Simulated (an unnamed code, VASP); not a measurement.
# HC2Cl (H-CC-Cl chair, 1 layer) in two plane-wave programs

Wanted: the spread between two codes on one cell, functional and k mesh. Of the first pair: The structure shown is the start of the unnamed-code relaxation below; VASP solves that cell, so the two are compared at the walk's first step.

Program: the unnamed code. Level of theory: plane waves, with VASP 6.6.1 beside it; PBE. Results are calculated unless marked as measured.

**1. The starting structure**

The cell holds 4 atoms: 1 Cl, 2 C and 1 H. Its edges and angles: a = 2.508 Å, b = 2.508 Å, c = 20.357 Å, α = 90.0°, β = 90.0°, γ = 120.0°. Vacuum lies along c.

As a file:

```cif
data_structure
_symmetry_space_group_name_H-M 'P 1'
_symmetry_Int_Tables_number 1
_cell_length_a 2.5080
_cell_length_b 2.5080
_cell_length_c 20.3567
_cell_angle_alpha 90.000
_cell_angle_beta 90.000
_cell_angle_gamma 120.000
_cell_volume 110.89
loop_
_atom_site_label
_atom_site_type_symbol
_atom_site_fract_x
_atom_site_fract_y
_atom_site_fract_z
_atom_site_occupancy
Cl1 Cl 0.66667 0.33333 0.41755 1
C2 C 0.66667 0.33333 0.50499 1
C3 C 0.33333 0.66667 0.52988 1
H4 H 0.33333 0.66667 0.58245 1
```

**2. The unnamed code: relaxation, PBE**

The unnamed code runs on its default PAW (the set named soft_2) files.

The two programs are compared at the cell with which this relaxation starts, whose forces are those of its first step.

Input file input.yaml:

```yaml
crystal:
  lattice:
    - [2.508, 0.0, 0.0]
    - [-1.254, 2.1719917127, 0.0]
    - [0.0, 0.0, 20.3566666667]
  atoms:
    - { symbol: Cl, position: [0.6666666667, 0.3333333333, 0.417553627] }
    - { symbol: C, position: [0.6666666667, 0.3333333333, 0.5049942689] }
    - { symbol: C, position: [0.3333333333, 0.6666666667, 0.52988374] }
    - { symbol: H, position: [0.3333333333, 0.6666666667, 0.582446373] }
kpoints:
  mp_grid: { grid: [12, 12, 1] }
hamiltonian:
  xc: pbe
scf:
  occupations: { method: fermi_dirac, width: 0.05 }
  convergence: { dr2_threshold: 1.0e-08 }
efield:
  axis: 3
  dipole_correction: true
  ramp_position: 0.97
  ramp_width: 0.04
relax:
  f_tol: 0.01
  cell: { fix: [c, alpha, beta] }
output:
  write_potential: true
  write_density: true
  volumetric_format: npy
```

Started as:

```
> dft run input.yaml --threads 2 --pin off --max-ram 4096MiB --backend cpu --events-out ev --progress --plain --runs-dir out
```

Numbers of over 12 decimals in the logs are rounded to 6 here.

The log of the run:

```text
Warning: relax.cell: scf.convergence.dr2_threshold = 1e-8 eV is looser than the 4e-10 eV advised for a relaxation that steers and ends on the stress (1e-10 eV for each atom of the cell: 4). What an SCF threshold leaves in a stress goes as its square root, and in the free energy as the threshold itself, and one threshold admits the most on a small cell: [figures from the program's tests cut] Set scf.convergence.dr2_threshold to 4e-10 eV or tighter. The threshold is an SCF's pass mark: one that does not reach it within its budget of iterations ends unconverged, or closes short of it on a stop that the run arms, and scf.convergence.dr2_threshold's page says what that costs each kind of run
Engine: dft, aarch64-unknown-linux-gnu
Pseudopotentials: kind: paw
Pseudopotential: Cl, paw, valence charge 7, recommended cutoff 420 eV (normal), Cl.paw
Pseudopotential: C, paw, valence charge 4, recommended cutoff 420 eV (normal), C.paw
Pseudopotential: H, paw, valence charge 1, recommended cutoff 420 eV (normal), H.paw
Functional definition: PBE
  parameter kappa = 0.804
  parameter beta = 0.066725
  exchange = pbe_x(kappa = kappa, mu = beta*pi^2/3)
  correlation = pbe_c(beta = beta)
Crystal: 4 atoms, lattice volume = 110.890 Å³
Basis set: ecut = 420 eV, 2163 PW (Γ), exchange–correlation on 36×36×288 points (8 copies of the dense FFT grid, shifted against one another)
Bands: 12, of which v1, the nominal top of the filled ones, is band 8 counted from 1 (7 counted from 0)
Symmetry: 6 space group operations
Space group: P3m1 (ITA 156), of the structure as read, at distance tolerance 4.8e-5 Å
k-points: 19 of 144 (time reversal used)
Non-local potential: Cl, projectors of the file, l = 0: 2, l = 1: 2, l = 2: 2
Non-local potential: C, projectors of the file, l = 0: 2, l = 1: 2, l = 2: 1
Non-local potential: H, projectors of the file, l = 0: 2, l = 1: 1
PAW form: soft (Blöchl's): semilocal exchange-correlation on the pseudo side does not see the compensation charge
PAW one-centre angular grid: Cl, 110 points (default); XC on 64 Gauss nodes
PAW one-centre angular grid: C, 110 points (default); XC on 64 Gauss nodes
PAW one-centre angular grid: H, 110 points (default); XC on 64 Gauss nodes
Initial density: superposition of atomic densities (neutral atoms: chi_scale 0, normalization atom), corrected by the library's trained network
Initial wavefunctions: pseudopotential atomic-orbital guess
Functional: x = pbe(κ = 0.804, μ = 0.219515), c = pbe(β = 0.066725)
SCF iter   1: F=—  HF=-1594.597788 eV  |F-HF|=—  |Δ(HF+E_count)|=         —  Δρ=1.25e-2  dr2=4.34e-1  ethr=1.77e-3  p=0.082 e·Å  D=1.33e-1 V/Å  ΔV_dip=-2.71 eV  dr2_dipole=1.54e-1  V_vac-E_F(+/−)=0.90/3.62 eV  ⟨swp⟩=8.3  Hψ=1812  notcnv=0
efield: sawtooth ramp at fractional position 0.9700 (set: `efield.ramp_position`, or a place that a band, a saddle search or an elastic batch's reference lends), width 0.0400; the density the first Hamiltonian is built on has a dipole p = 0.082 e·Å; the dipole correction subtracts the counter field D = 1.33e-1 V/Å, which shifts the + side's vacuum level by -2.71 eV against the − side's; the planar-averaged density in the ramp window peaks in size at 4.6e-5 e/Å³
preconditioner: auto → LDOS  [insulator: Δε(μ)=0.188 eV  Ē_g=13.939 eV  σ=0.050 eV  W_gap=0.60  n_scr=12 (ndim 8)  ℏωp=14.1 eV  f_vac=0.671  D(μ)=1.10/eV (n_scr^D=8)  ε∞_Penn≈2.0  β→1.0]
SCF iter   2: F=—  HF=-1594.494807 eV  |F-HF|=—  |Δ(HF+E_count)|=   1.03e-1  Δρ=6.00e-3  dr2=9.34e-2  ethr=1.77e-3  p=0.041 e·Å  D=6.62e-2 V/Å  ΔV_dip=-1.35 eV  dr2_dipole=2.55e-3  V_vac-E_F(+/−)=1.40/2.75 eV  ⟨swp⟩=2.3  Hψ=563  notcnv=0
SCF iter   3: F=—  HF=-1594.488767 eV  |F-HF|=—  |Δ(HF+E_count)|=   6.04e-3  Δρ=4.18e-3  dr2=6.96e-2  ethr=5.84e-4  p=0.038 e·Å  D=6.27e-2 V/Å  ΔV_dip=-1.28 eV  dr2_dipole=2.82e-2  V_vac-E_F(+/−)=1.64/2.91 eV  ⟨swp⟩=3.5  Hψ=473  notcnv=0
SCF iter   4: F=—  HF=-1594.477366 eV  |F-HF|=—  |Δ(HF+E_count)|=   1.14e-2  Δρ=1.05e-3  dr2=1.83e-2  ethr=4.35e-4  p=0.027 e·Å  D=4.38e-2 V/Å  ΔV_dip=-0.89 eV  dr2_dipole=7.44e-3  V_vac-E_F(+/−)=1.79/2.69 eV  ⟨swp⟩=2.8  Hψ=402  notcnv=0
SCF iter   5: F=—  HF=-1594.476121 eV  |F-HF|=—  |Δ(HF+E_count)|=   1.24e-3  Δρ=7.42e-4  dr2=4.63e-3  ethr=1.14e-4  p=0.017 e·Å  D=2.78e-2 V/Å  ΔV_dip=-0.57 eV  dr2_dipole=1.70e-3  V_vac-E_F(+/−)=2.03/2.60 eV  ⟨swp⟩=2.5  Hψ=354  notcnv=0
SCF iter   6: F=—  HF=-1594.475733 eV  |F-HF|=—  |Δ(HF+E_count)|=   3.88e-4  Δρ=3.65e-4  dr2=4.38e-4  ethr=2.90e-5  p=0.010 e·Å  D=1.65e-2 V/Å  ΔV_dip=-0.33 eV  dr2_dipole=4.86e-5  V_vac-E_F(+/−)=2.25/2.58 eV  ⟨swp⟩=2.3  Hψ=336  notcnv=0
[...]
preconditioner: auto → none  [insulator: Δε(μ)=0.502 eV  Ē_g=12.917 eV  σ=0.050 eV  W_gap=0.99  n_scr=12 (ndim 8)  ℏωp=12.8 eV  f_vac=0.693  D(μ)=0.01/eV (n_scr^D=0)  ε∞_Penn≈2.0]
SCF iter   2: F=—  HF=-1595.494945 eV  |F-HF|=—  |Δ(HF+E_count)|=   7.19e-6  Δρ=6.10e-5  dr2=2.48e-5  ethr=9.67e-8  p=0.076 e·Å  D=1.02e-1 V/Å  ΔV_dip=-2.08 eV  dr2_dipole=4.65e-6  V_vac-E_F(+/−)=1.18/3.26 eV  ⟨swp⟩=2.4  Hψ=357  notcnv=0
[...]
preconditioner: auto → none  [insulator: Δε(μ)=0.503 eV  Ē_g=12.900 eV  σ=0.050 eV  W_gap=0.99  n_scr=12 (ndim 8)  ℏωp=12.8 eV  f_vac=0.693  D(μ)=0.01/eV (n_scr^D=0)  ε∞_Penn≈2.0]
SCF iter   2: F=—  HF=-1595.495564 eV  |F-HF|=—  |Δ(HF+E_count)|=   1.79e-4  Δρ=2.14e-5  dr2=1.32e-7  ethr=1.01e-9  p=0.075 e·Å  D=1.02e-1 V/Å  ΔV_dip=-2.07 eV  dr2_dipole=3.20e-8  V_vac-E_F(+/−)=1.18/3.25 eV  ⟨swp⟩=3.0  Hψ=510  notcnv=0
SCF iter   3: F=—  HF=-1595.495625 eV  |F-HF|=—  |Δ(HF+E_count)|=   6.03e-5  Δρ=1.33e-5  dr2=3.67e-7  ethr=8.25e-10  p=0.076 e·Å  D=1.02e-1 V/Å  ΔV_dip=-2.07 eV  dr2_dipole=8.36e-8  V_vac-E_F(+/−)=1.18/3.25 eV  ⟨swp⟩=3.1  Hψ=426  notcnv=0  recentre
iter 4 met the thresholds in force, and the SCF goes on: an eigenvalue changes by 10.69 meV, over its tolerance of 3.16 meV (output.eigenvalues, Limitations)
SCF iter   4: F=-1595.495667 eV  HF=-1595.495659 eV  |F-HF|=8.52e-6  |Δ(HF+E_count)|=   3.38e-5  Δρ=4.15e-6  dr2=6.72e-9  ethr=6.25e-11  p=0.075 e·Å  D=1.02e-1 V/Å  ΔV_dip=-2.07 eV  dr2_dipole=5.95e-10  V_vac-E_F(+/−)=1.18/3.25 eV  ⟨swp⟩=11.1  Hψ=2021  notcnv=0
iter 5 met the thresholds in force, and the SCF goes on: an eigenvalue changes by 9.40 meV, over its tolerance of 3.16 meV (output.eigenvalues, Limitations)
SCF iter   5: F=-1595.495667 eV  HF=-1595.495665 eV  |F-HF|=2.35e-6  |Δ(HF+E_count)|=   6.19e-6  Δρ=1.71e-6  dr2=9.86e-10  ethr=4.20e-11  p=0.075 e·Å  D=1.02e-1 V/Å  ΔV_dip=-2.07 eV  dr2_dipole=1.52e-10  V_vac-E_F(+/−)=1.18/3.25 eV  ⟨swp⟩=8.6  Hψ=1732  notcnv=0
Mixer restart at iter 5: flushing history
SCF iter   6: F=-1595.495667 eV  HF=-1595.495667 eV  |F-HF|=1.23e-8  |Δ(HF+E_count)|=   2.35e-6  Δρ=1.25e-6  dr2=1.13e-8  ethr=6.16e-12  p=0.075 e·Å  D=1.02e-1 V/Å  ΔV_dip=-2.07 eV  dr2_dipole=2.01e-9  V_vac-E_F(+/−)=1.18/3.25 eV  ⟨swp⟩=3.6  Hψ=465  notcnv=0  κ⁻¹=1.0e0(r=1)
SCF iter   7: F=-1595.495667 eV  HF=-1595.495667 eV  |F-HF|=6.67e-10  |Δ(HF+E_count)|=   1.75e-9  Δρ=2.78e-7  dr2=7.22e-10  ethr=6.16e-12  p=0.075 e·Å  D=1.02e-1 V/Å  ΔV_dip=-2.07 eV  dr2_dipole=2.61e-10  V_vac-E_F(+/−)=1.18/3.25 eV  ⟨swp⟩=7.1  Hψ=1561  notcnv=0
SCF 13 converged in 7 iterations: F = -1595.495667 eV  dr2 = 7.22e-10
relax step  13: F+E_penalty+E_count = -1595.49566712 eV  Δ(F+E_penalty+E_count) = -7.292e-4 eV  max|allowed force component| = 3.855e-4 eV/Å  Δτ_max = 0.0000 Å  P = +0.001 GPa  Ω = 134.281 Å³  fix = [c, alpha, beta]  reactions: c -0.001 GPa  stress off target by 2.08e-3 GPa on what of the cell is left free  SCF on the basis re-selected at this cell (its energy is not comparable with the rows above)  (7 SCF iters)
basis re-selected at this cell: Δ(F+E_penalty+E_count) = -7.292e-4 eV, ΔP = +0.000 GPa vs the last step (what re-selecting the basis moved, of the pressure what is left beyond the Pulay correction that the steps carried, after the strain that the cell walked since its last selection, with what the two solves' SCF thresholds leave and, on support functions, any second-order correction that the steps lacked; it is no m [...]
SCF converged after 7 iterations
an eigenvalue changed by more than its tolerance at an iteration that met the thresholds in force, so the SCF went on 2 times, its first undamped step at iteration 5: the last check found none over its tolerance
Free energy (F): -1595.495667 eV
Harris-Foulkes:  -1595.495667 eV  (|F-HF|=6.67e-10)
Internal energy: -1595.495561 eV  (E = F + TS)
E sigma→0 (E₀):  -1595.495614 eV
Entropy (-TS):   -0.000106 eV (-0.027 meV/atom)
Fermi energy:    0.844786 eV
Dipole field:    D = 0.101698 V/Å  (p = 0.075468 e·Å, saw-weighted, corrected)
Work function:   Φ+ = 1.1803 eV   Φ− = 3.2505 eV
Levels:          The Fermi level and band energies are counted from a zero that moves with the ramp; work functions are not
--- Per-component energies (eV) ---
  E_band       = -137.074270
  E_kinetic    = 353.009159
  E_local      = -7870.770693  (includes V_loc(G=0)·N_el)
  E_nonlocal   = 82.673792
  E_hartree    = 3779.712141
  E_xc         = -211.697411
  E_vxc        = -252.173549  (∫ρ·V_xc dr)
  E_paw        = -857.344864  (= ΣΔE_a)
  E_vpaw       = -9.642861  (= ΣTr[D̂ρ^β])
  E_aug_tail   = -0.001268  (compensation charges beyond the density's cutoff)
  E_efield     = 0.003837  (sawtooth field / dipole correction)
  E_vefield    = 0.406178  (∫n·V_field dr)
  E_ewald      = 3128.919746
  E_smearing   = -0.000106  (= −TS)
  E_closure    = -0.000000  (closes the sum)
  Σ components = -1595.495667   (vs F -1595.495667, Δ=0.00e0)
--- Forces (eV/Å), atoms counted from 1 ---
  atom   1  Cl    -0.00000000    -0.00000000     0.00006314
  atom   2  C      0.00000000     0.00000000    -0.00010350
  atom   3  C      0.00000000    -0.00000000     0.00038883
  atom   4  H      0.00000000     0.00000000    -0.00033508
  max |Σ_I F_I| component: 1.34e-5 eV/Å
--- Stress (GPa, compression-positive) ---
        0.002076       0.000000      -0.000000
       -0.000000       0.002076       0.000000
       -0.000000       0.000000      -0.000727
  P = ⅓ Tr σ = 0.0011 GPa (0.011 kbar)
--- Band table (eV; the first three rows and the last of 19) ---
  k-point 0: bands = [... 4 lower, -3.6717, -3.6717, 0.5732, 0.5732, 1.0775, 2.3374, 2.8625, 3.6404]
  k-point 1: bands = [... 4 lower, -4.3601, -3.9116, -0.0368, 0.4616, 1.2422, 2.5084, 2.9959, 3.9550]
  k-point 2: bands = [... 4 lower, -5.3710, -4.4774, -1.4059, 0.1492, 1.7257, 2.8585, 3.2879, 3.9690]
  k-point 18: bands = [... 4 lower, -7.4247, -6.0500, -4.7530, -4.1995, 4.2199, 5.2837, 7.0657, 8.3813]
--- Relaxed structure (11 steps of the walk, 10 accepted, 2 SCFs on fresh bases) ---
  F+E_penalty+E_count = -1595.49566712 eV   max|allowed force component| = 3.855e-4 eV/Å   (the final SCF, on the basis selected at the relaxed cell)
  cell:  # Å, volume = 134.2814 Å³
    - [2.759874, 0.0, 0]
    - [-1.379937, 2.390121, 0]
    - [0, 0, 20.3566666667]
  atoms:
    - { symbol: Cl, position: [0.666667, 0.333333, 0.418638] }
    - { symbol: C, position: [0.666667, 0.333333, 0.505260] }
    - { symbol: C, position: [0.333333, 0.666667, 0.528341] }
    - { symbol: H, position: [0.333333, 0.666667, 0.582639] }
```

Elapsed: 19 s, on 2 threads of Arm Neoverse V2, shared host; peak memory 0.39 GiB.

The column dr2 measures how far the density is from self-consistency, as an energy; F and HF (Harris–Foulkes) agree once it is small.

(Continued in part 2 of 2.)

[Lines on the potential files, build, host, timing and source positions are cut from VASP's logs without a mark.]

[Logs are printed without paths, hosts, clocks, repeated set-up lines and the standing remarks that a program may print on its own settings, such as how far it seeks lower states.]

[Hosts, paths, dates, database ids (printed as entryN), source tags and the programs' standing remarks are cut or masked in the printed files.]

[VASP runs that did not converge can be left out without a line of their own.]
